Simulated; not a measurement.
# Phonon-limited resistivity of 1T YTe2 monolayer, part 3 of 4

How good a conductor is 1T YTe2 monolayer when only phonons scatter, and how much computing does the answer need?

DFT PBEsol, scalar-relativistic, plane waves, PAW.

So far. Step 5 (Lattice stability: q 2×2×1, k 4×4×1): Among the solved wavevectors the lowest mode, translations apart, is 8.9 cm⁻¹, so these are real on this k mesh.

### 6. Resistivity: q 2×2×1, k 4×4×1, scattering 8×8×1

A first run on coarse meshes.

The input, input.yaml:

```yaml
crystal:
  lattice:
    - [3.9885020952, 0.0, 0.0]
    - [-1.9942510476, 3.4541441375, 0.0]
    - [0.0, 0.0, 30.999999672]
  atoms:
    - { symbol: "Y", position: [0.0, 0.0, 0.2677419383] }
    - { symbol: Te, position: [0.3333333333, 0.6666666667, 0.3312076072] }
    - { symbol: Te, position: [0.6666666667, 0.3333333333, 0.2042762694] }
  periodic: [true, true, false]
kpoints:
  mp_grid: { grid: [4, 4, 1] }
hamiltonian:
  xc: pbesol
scf:
  occupations: { method: methfessel_paxton, width: 0.2 }
output:
  eigenvalues: true
phonons:
  method: dfpt
  qmesh: [2, 2, 1]
  temperatures: { t_max: 1000, t_step: 50 }
  qpath:
    path:
      - [0.0, 0.0, 0.0]
      - [0.5, 0.0, 0.0]
      - [0.33333333, 0.33333333, 0.0]
      - [0.0, 0.0, 0.0]
    npoints: 10
  electrical_resistivity:
    mesh: [8, 8, 1]
    temperatures: [20.0, 50.0, 77.0, 100.0, 150.0, 200.0, 300.0, 400.0, 600.0, 800.0]
  superconductivity: { mesh: [8, 8, 1], eliashberg_equations: false }
  electron_occupations: "off"
```

Started as:

```console
$ dft run input.yaml --threads 4 --pin off --max-ram 16384MiB --backend cpu --events-out ev --progress --plain --runs-dir out
```

Numbers of over 12 decimals in the logs are rounded to 6 here.

Output:

```text
[...]
Crystal: 3 atoms, lattice volume = 427.083 Å³
Basis set: ecut = 420 eV, 8419 PW (Γ), exchange–correlation on 54×54×432 points (8 copies of the dense FFT grid, shifted against one another)
Bands: 26, of which v1, the nominal top of the filled ones, is band 22 counted from 1 (21 counted from 0)
Symmetry: 12 space group operations
k-points: 4 of 16 (irreducible under 6 space group operations, time reversal used)
[...]
SCF iter   1: F=—  HF=-17600.893562 eV  |F-HF|=—  |Δ(HF+E_count)|=         —  Δρ=1.10e-3  dr2=6.35e-3  ethr=1.77e-3  ⟨swp⟩=11.0  Hψ=642  notcnv=0
[...]
SCF iter  10: F=-17600.893080 eV  HF=-17600.893080 eV  |F-HF|=7.28e-12  |Δ(HF+E_count)|=  7.82e-10  S|Δr|=    0.00e0  Δρ=1.34e-8  dr2=8.82e-13  ethr=1.00e-12  ⟨swp⟩=12.5  Hψ=688  notcnv=0
SCF 1 converged in 10 iterations: F = -17600.893080 eV  dr2 = 8.82e-13
[...]
k-points: 4 of 16
SCF iter   1: F=—  HF=-17600.893562 eV  |F-HF|=—  |Δ(HF+E_count)|=         —  Δρ=1.10e-3  dr2=6.35e-3  ethr=1.77e-3  ⟨swp⟩=11.0  Hψ=642  notcnv=0
[...]
SCF iter  10: F=-17600.893080 eV  HF=-17600.893080 eV  |F-HF|=4.37e-11  |Δ(HF+E_count)|=  7.82e-10  S|Δr|=    0.00e0  Δρ=1.35e-8  dr2=9.26e-13  ethr=1.00e-12  ⟨swp⟩=3.2  Hψ=240  notcnv=0
SCF 2 converged in 10 iterations: F = -17600.893080 eV  dr2 = 9.26e-13
[...]
SCF converged after 10 iterations
[...]
Free energy (F): -17600.893080 eV
[...]
Internal energy: -17600.892267 eV  (E = F + TS)
E sigma→0 (E₀):  -17600.892877 eV
Entropy (-TS):   -0.000813 eV (-0.271 meV/atom)
Fermi energy:    -5.598920 eV
[...]
--- Band table (eV) ---
  k-point 0: bands = [... 18 lower, -6.1145, -6.1145, -4.6306, -4.6306, -3.5108, -2.9322, -2.9322, -0.9211]
  k-point 1: bands = [... 18 lower, -7.2677, -6.2298, -6.2200, -5.4548, -3.8775, -2.5116, -1.9975, -1.2357]
  k-point 2: bands = [... 18 lower, -7.2679, -6.5940, -6.5737, -5.7250, -4.4483, -1.1004, -1.0697, -0.8720]
  k-point 3: bands = [... 18 lower, -7.2494, -7.1079, -7.0968, -6.6056, -2.9463, -2.7611, -1.2735, -0.8909]
[...]
ASR residual: 1.516e-5 → 0.000e0 eV/Å²; symmetrization residual: 4.063e-7 eV/Å²
[...]
ASR residual per site (eV/Å²): 5.56e-6 1.52e-5 1.52e-5
  Γ frequencies (cm⁻¹): 0.00 0.00 0.00 76.40 76.40 119.61 137.05 145.77 145.77
--- Phonons (arbitrary-q DFPT): 2 irreducible q on the 2×2×1 mesh ---
[...]
interpolated dispersion: 31 rows × 9 modes
[...]
--- Electrical resistivity: potentials and phonons of a 2×2×1 supercell ---
  scattering by harmonic phonons alone, with no dipole-dipole term; scattering by other electrons, impurities, surfaces and spin disorder is left out, and so is spin–orbit coupling
  the resistivity is that of a variational response, whose dependence on the energy is improved iteratively
  tensors lie in the sheet's plane, the Hall coefficient along its normal; that, the resistivity and the plasma energy are of the whole cell, vacuum included; the cell is 31.000 Å high
  at the Fermi level of each mesh (of a tensor half of its trace):
           mesh   spin    states/(eV spin)  plasma energy (eV)         λ      λ_tr    ħω_log (meV)
          8×8×1                     0.6042              1.9617    1.3588    1.5979           2.246
          4×4×1                    88.3932              0.8509    1.8264   57.3818           7.119
  resistivity on the deck's mesh, µΩ·cm:
     T (K)       trace/2  mesh converged            xx            yy            zz    lowest order   relaxation time
     20.00      2.3120e1              no      2.3120e1      2.3120e1      0.0000e0        2.5778e1          2.2566e1
     50.00      7.0826e1              no      7.0826e1      7.0826e1      0.0000e0        7.6559e1          6.7277e1
     77.00      1.1425e2              no      1.1425e2      1.1425e2      0.0000e0        1.2277e2          1.0788e2
    100.00      1.5076e2              no      1.5076e2      1.5076e2      0.0000e0        1.6181e2          1.4214e2
    150.00      2.2840e2              no      2.2840e2      2.2840e2      0.0000e0        2.4566e2          2.1546e2
    200.00      3.0472e2              no      3.0472e2      3.0472e2      0.0000e0        3.2966e2          2.8797e2
    300.00      4.5839e2              no      4.5839e2      4.5839e2      0.0000e0        5.0757e2          4.3529e2
    400.00      6.2151e2              no      6.2151e2      6.2151e2      0.0000e0        7.1495e2          5.9230e2
    600.00      9.7973e2              no      9.7973e2      9.7973e2      0.0000e0        1.2347e3          9.3556e2
    800.00      1.3748e3              no      1.3748e3      1.3748e3      0.0000e0        1.8688e3          1.3101e3
  sheet resistance at 20 K: 74.58 Ω
  mean free path at 20 K (of a tensor half of its trace): 52.9 nm by what each carries, 38.2 by the Fermi surface alone
  Hall coefficient in a weak field at 20 K (along the normal): 5.381e-10 m³/C (how far it moves between the two finest meshes is not known); by each state's relaxation time: 2.071e-10 m³/C; by a constant relaxation time: -2.260e-11 m³/C
  sheet resistance at 50 K: 228.5 Ω
[...]
sheet resistance at 77 K: 368.6 Ω
[...]
sheet resistance at 100 K: 486.3 Ω
[...]
sheet resistance at 150 K: 736.8 Ω
[...]
sheet resistance at 200 K: 983.0 Ω
[...]
sheet resistance at 300 K: 1479 Ω
[...]
sheet resistance at 400 K: 2005 Ω
[...]
sheet resistance at 600 K: 3160 Ω
[...]
sheet resistance at 800 K: 4435 Ω
[...]
the resistivity times a path that all electrons share, by the Fermi surface of the deck's mesh alone (half of the trace): 8.825e-15 Ω·m²
  not converged in the mesh (λ; λ_tr; the resistivity at 20 K by 648.45 %; the resistivity at 50 K by 623.25 %; the resistivity at 77 K by 565.12 %; the resistivity at 100 K by 525.94 %; the resistivity at 150 K by 517.95 %; the resistivity at 200 K by 499.84 %; the resistivity at 300 K by 466.63 %; the resistivity at 400 K by 449.87 %; the resistivity at 600 K by 408.47 %; the resistivity at 800 K by 378.71 %): betw [...]
  vibrations of 4 cells: unjudged by the run; compare a larger repeat
  the changes of the potential over all sites missed a rigid shift's by 0.05 % (the site terms' by 0.00 %)
  between the force constants' wavevectors the phonons are obtained by Fourier interpolation alone: phonons.electron_occupations is off
--- Superconductivity: potentials and phonons of a 2×2×1 supercell ---
  pairing by harmonic phonons, in the closed forms alone; spin fluctuations are left out, and so is spin–orbit coupling
           mesh         λ    ħω_log (meV)  μ* declared at (meV)
          8×8×1    1.3588           2.246                5.134
          4×4×1    1.8264           7.119               11.080
  λ by the species' shares of the modes' patterns: Y 0.3116, Te 1.0472
  transition temperature on the deck's mesh (K), isotropic and anisotropic, restricted to the Fermi surface (FSR) and over the full bandwidth (FBW), and the last with the density of states resolved in a narrower window:
        μ*   McMillan   Allen–Dynes      iso. FSR      iso. FBW    aniso. FSR    aniso. FBW  narrow window
      0.08      2.866         3.289             -             -             -             -              -
      0.10      2.690         3.044             -             -             -             -              -
      0.12      2.514         2.812             -             -             -             -              -
      0.13      2.426         2.700             -             -             -             -              -
      0.14      2.339         2.591             -             -             -             -              -
      0.16      2.165         2.378             -             -             -             -              -
      0.20      1.824         1.976             -             -             -             -              -
  not judged without the Eliashberg equations: between neighbouring meshes, the two finest first, λ moves by 34.42 %
  vibrations of 4 cells: unjudged by the run; compare a larger repeat
[...]
```

The job ended after 78 s (4 threads of Arm Neoverse V1, shared host; peak memory 2.4 GiB).

Numbers from this step:

```
cell height                          : 31 Å
sheet resistance 300K                : 1479 Ω/square, mean in the plane
resistivity at 300 K                 : 458.4 μΩ cm, mean of the axes, of the whole cell with its vacuum
coupling constant λ                  : 1.359
density of states at the Fermi level : 0.6042 states/eV a spin and cell
log mean phonon energy ħω_log        : 2.246 meV
transport coupling constant λ_tr     : 1.598, 1.598, 0 (xx, yy, zz)
Drude plasma energy                  : 1.962, 1.962, 0 eV (xx, yy, zz), of the whole cell with its vacuum
second-moment phonon energy ħω₂      : 5.134 meV
```

Solved on the 2×2×1 mesh alone; all other wavevectors are interpolated. The phonon branches at the labelled points (cm⁻¹):

```csv
point,branch 1,branch 2,branch 3,branch 4,branch 5,branch 6,branch 7,branch 8,branch 9
Γ,0,0,0,76,76,120,137,146,146
halfway,23,32,61,74,84,108,146,155,166
M,9,40,76,82,92,108,152,164,184
halfway,10,52,73,87,91,103,153,169,182
K,10,67,67,91,95,95,154,177,177
halfway,22,41,64,76,87,105,148,159,170
Γ,0,0,0,76,76,120,137,146,146
```

The phonon branches as a text plot (rows in cm⁻¹):

```
    180 |             ****************************
    172 |           **             ******  ****   ****
    165 |         **    ***********            *****  ***
    157 |     **********            *********       *******
    149 |***************************         *********   ********
    142 |   ******                                    **********
    134 |***                                                    *
    126 |
    119 |*****                                             ******
    111 |     ******      *****                       *****
    103 |           ******     *******            ****
     96 |                             ************
     88 |           ***************************   ****
     80 |   ********    **********             *****  *******
     73 |*******************************   *******  *************
     65 |         **                  *******     ****
     57 |                           **       **       ***
     50 |       **                **           *****
     42 |     **        **********                  **   **
     34 |         ******                              ***  **
     27 |   **  ****                                  *****
     19 |   ****    ****                       *******   *******
     11 | ****          ***********************              ***
      4 |***                                                    *
         Γ                   M           K                      Γ
```

The Eliashberg function α²F has structure finer than the step of the table below, so its rows give means over 0.5 meV, whole bins alone (the curve runs from 0.089 to 22.7 meV). Peaks (meV: height): α²F 1.51: 1.16, 8.81: 0.474, 9.34: 0.288, 11.30: 0.336, 18.95: 0.192; α²F tr 1.51: 1.44, 8.81: 0.537, 11.30: 0.463, 22.33: 0.272.

Eliashberg function α²F against phonon energy; means over each step:

```csv
phonon energy (meV),α²F,α²F tr
0.5,1.5e-4,8.6e-5
1.0,0.137,0.139
1.5,0.878,1.04
2.0,0.433,0.553
2.5,0.311,0.328
3.0,0.0704,0.0663
3.5,0.0222,0.0149
4.0,0.0447,0.0335
4.5,0.0619,0.0585
5.0,0.0725,0.0935
5.5,0.0784,0.113
6.0,0.0709,0.105
6.5,0.0757,0.112
7.0,0.0994,0.140
7.5,0.128,0.170
8.0,0.0568,0.0777
8.5,0.179,0.217
9.0,0.241,0.259
9.5,0.189,0.139
10.0,0.105,0.105
10.5,0.110,0.147
11.0,0.153,0.221
11.5,0.116,0.169
12.0,0.0177,0.0296
12.5,0.0356,0.0533
13.0,0.0465,0.0605
13.5,0.0205,0.0337
14.0,0.0101,0.00883
14.5,0.00696,0.00142
15.0,6.0e-4,3.2e-5
15.5,0,0
16.0,0,0
16.5,0,0
17.0,0.00250,8.0e-4
17.5,0.0103,0.00589
18.0,0.0223,0.0178
18.5,0.0665,0.0544
19.0,0.112,0.0949
19.5,0.0545,0.0524
20.0,0.0748,0.0973
20.5,0.111,0.165
21.0,0.104,0.186
21.5,0.0814,0.157
22.0,0.0731,0.142
```

Of the whole cell with its vacuum, so only the sheet resistance is a property of the layer; the means are those of the plane. Resistivity, by row:

```csv
T (K),ρ_xx (μΩ cm),ρ_yy,ρ_zz,"ρ by Ziman's lowest order, mean","ρ by relaxation times, mean",within 2 % of the coarser mesh
20,23.12,23.12,-,25.78,22.57,no
50,70.83,70.83,-,76.56,67.28,no
77,114.3,114.3,-,122.8,107.9,no
100,150.8,150.8,-,161.8,142.1,no
150,228.4,228.4,-,245.7,215.5,no
200,304.7,304.7,-,329.7,288,no
300,458.4,458.4,-,507.6,435.3,no
400,621.5,621.5,-,714.9,592.3,no
600,979.7,979.7,-,1235,935.6,no
800,1375,1375,-,1869,1310,no
```

The cell's resistivity over its height. Table of sheet resistance, along x by temperature:

```csv
temperature (K),"sheet resistance, along x (Ω/square)"
20,74.6
50,228
77,369
100,486
150,737
200,983
300,1479
400,2005
600,3160
800,4435
```

Some points of the scattering mesh along the symmetry lines, up to three branches each (those of largest λ), at most 39 rows; the frequencies are those of the scattering step, which can differ from the solved and plainly interpolated ones; single rows converge slowly. Mode couplings:

```csv
q1,q2,q3,branch,ħω (meV),λ_q,half width (meV)
0.25,0,0,1,2.87,0.202,0.00315
0.25,0,0,2,3.94,0.223,0.00656
0.25,0,0,3,7.61,0.149,0.0164
0.375,0,0,1,1.96,1.1,0.00806
0.375,0,0,2,4.79,0.0412,0.0018
0.375,0,0,5,11.23,0.0465,0.0111
0.375,0.25,0,1,1.29,1.49,0.00468
0.375,0.25,0,2,7.57,0.166,0.0181
0.375,0.25,0,3,8.74,0.17,0.0247
0.25,0.25,0,1,1.74,1.05,0.00602
0.25,0.25,0,2,6.97,0.0956,0.0088
0.25,0.25,0,3,8.67,0.128,0.0183
```

The Eliashberg function α²F has structure finer than the step of the table below, so its rows give means over 0.5 meV, whole bins alone (the curve runs from 0.089 to 22.7 meV). Peaks (meV: height): α²F 1.51: 1.16, 8.81: 0.474, 9.34: 0.288, 11.30: 0.336, 18.95: 0.192; Y 1.51: 0.268, 8.81: 0.0394, 18.95: 0.147, 20.55: 0.0997, 22.33: 0.137; Te 1.51: 0.888, 8.81: 0.435, 9.34: 0.286, 11.30: 0.332.

Eliashberg function α²F against phonon energy; means over each step:

```csv
phonon energy (meV),α²F,Y,Te
0.5,1.5e-4,1.3e-5,1.0e-4
1.0,0.137,0.0317,0.105
1.5,0.878,0.204,0.675
2.0,0.433,0.102,0.330
2.5,0.311,0.0763,0.234
3.0,0.0704,0.0176,0.0527
3.5,0.0222,0.00517,0.0171
4.0,0.0447,0.0103,0.0344
4.5,0.0619,0.0138,0.0481
5.0,0.0725,0.0152,0.0573
5.5,0.0784,0.0155,0.0628
6.0,0.0709,0.0132,0.0577
6.5,0.0757,0.0130,0.0627
7.0,0.0994,0.0161,0.0833
7.5,0.128,0.0196,0.108
8.0,0.0568,0.00852,0.0482
8.5,0.179,0.0173,0.162
9.0,0.241,0.0167,0.224
9.5,0.189,0.00307,0.186
10.0,0.105,0.00339,0.102
10.5,0.110,0.00291,0.107
11.0,0.153,0.00221,0.151
11.5,0.116,0.00167,0.114
12.0,0.0177,4.8e-4,0.0173
12.5,0.0356,9.4e-4,0.0346
13.0,0.0465,9.7e-4,0.0455
13.5,0.0205,6.0e-4,0.0199
14.0,0.0101,2.9e-4,0.00977
14.5,0.00696,1.0e-4,0.00685
15.0,6.0e-4,0,6.0e-4
15.5,0,0,0
16.0,0,0,0
16.5,0,0,0
17.0,0.00250,0.00186,6.5e-4
17.5,0.0103,0.00756,0.00276
18.0,0.0223,0.0164,0.00588
18.5,0.0665,0.0498,0.0167
19.0,0.112,0.0852,0.0267
19.5,0.0545,0.0421,0.0124
20.0,0.0748,0.0589,0.0159
20.5,0.111,0.0885,0.0221
21.0,0.104,0.0846,0.0194
21.5,0.0814,0.0675,0.0139
22.0,0.0731,0.0623,0.0108
```

λ by element:

```csv
share in the modes' patterns,λ
Y,0.3116
Te,1.047
```

λ by pair of elements:

```csv
motions of the sites of,λ
Y-Y,0.1548
Y-Te,-0.3628
Te-Te,1.567
```

Largest shares of lambda; single rows converge slowly. Strongest modes:

```csv
q1,q2,q3,star,branch,ħω (meV),λ_q,half width (meV)
0.125,0.375,0,12,1,1.464,2.192,0.00892
0,-0.5,0,3,1,1.104,3.212,0.007426
0.25,0.375,0,6,1,1.285,1.494,0.004685
0.125,0.25,0,12,1,2.454,0.6576,0.007519
0,0.375,0,6,1,1.961,1.104,0.008056
0.25,0.25,0,6,1,1.736,1.052,0.006018
0,0.25,0,6,2,3.942,0.2226,0.006564
0,0.25,0,6,1,2.866,0.2021,0.003152
```

300 K. The cumulative share of the conductivity, along x by mean free path:

```csv
mean free path (nm),"cumulative share of the conductivity, along x"
0.562,0.00392
0.631,0.00733
0.708,0.00839
0.794,0.101
0.891,0.122
1,0.124
1.12,0.130
1.26,0.131
1.41,0.134
1.58,0.205
1.78,0.259
2.00,0.269
2.24,0.329
2.51,0.374
2.82,0.486
3.16,0.631
3.55,0.766
3.98,0.860
4.47,0.970
```

Resistivity by mesh:

```csv
mesh,T (K),mean rho (μΩ cm)
8x8x1,20,23.12
8x8x1,300,458.4
8x8x1,800,1375
4x4x1,20,173
4x4x1,300,2597
4x4x1,800,6581
```

The modes has structure finer than the step of the table below, so its rows give means over 10 cm⁻¹, whole bins alone (the curve runs from -10 to 199 cm⁻¹). Peaks (cm⁻¹: height): Te 11.0: 0.0549, 41.3: 0.0421, 75.4: 0.153, 91.2: 0.115, 104.4: 0.0868, 151.7: 0.0354; Y 21.5: 0.0178, 151.7: 0.111, 164.8: 0.0596, 180.6: 0.0673.

Phonopy on the run's constants, 17x17x1 mesh, Gaussian sigma 2.0 cm⁻¹. Modes against wavenumber; means over each step; values in 1/cm⁻¹/cell:

```csv
wavenumber (cm⁻¹),Te,Y
0,9.8e-4,3.3e-4
10,0.0364,0.0112
20,0.0458,0.0153
30,0.0171,0.00532
40,0.0320,0.00854
50,0.0252,0.00577
60,0.0207,0.00378
70,0.0762,0.00477
80,0.0932,0.00309
90,0.0853,0.00194
100,0.0561,0.00131
110,0.0422,9.6e-4
120,0.00640,1.3e-4
130,9.9e-5,2.6e-4
140,0.00548,0.0152
150,0.0251,0.0767
160,0.0138,0.0490
170,0.0100,0.0445
180,0.00758,0.0493
190,3.3e-4,0.00246
```

Some states were left unconverged by the eigensolver. By its own test the run is not converged in the mesh. λ = 1.36 and 1479 Ω per square at 300 K. The run's own test puts 467 % between its two finest meshes on the component of the resistivity at 300 K that moves most, so it is not converged. By the run's own test λ moves by 34 % between its two finest scattering meshes.

(Continued in part 4 of 4.)

[Logs are printed without paths, hosts, clocks, repeated set-up lines and the standing remarks that a program may print on its own settings, such as how far it seeks lower states.]

[Hosts, paths, dates, database ids (printed as entryN), source tags and the programs' standing remarks are cut or masked in the printed files.]
